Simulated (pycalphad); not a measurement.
Source of the numbers: pycalphad with the COST 507 light-alloy database (1999); pressure 1 atm. The data set is of 1999 and partly superseded. Amounts are mole fractions of atoms.

### Question
Give the equilibrium state of Al-20.6Sn (at.%) at 87 °C.

### Answer
FCC_A1, fraction 0.794, with <0.01 Sn at.%; BCT_A5, fraction 0.206, with 99.90 Sn at.%.

### Question
Give the equilibrium state of Al-20.6Sn (at.%) at 447 °C.

### Answer
```
T = 720.00 K, P = 101325 Pa, N = 1 mol of atoms
G = -30211 J/mol, H = 14024 J/mol, S = 61.44 J/(mol K)  (SER reference)
chemical potentials (J/mol): Al -25905, Sn -46809
phase             fraction      x(Al)      x(Sn)
FCC_A1              0.7515     0.9992   0.000831
LIQUID              0.2485     0.1735     0.8265
```

FCC_A1 is fcc; BCT_A5 is bct (Sn).
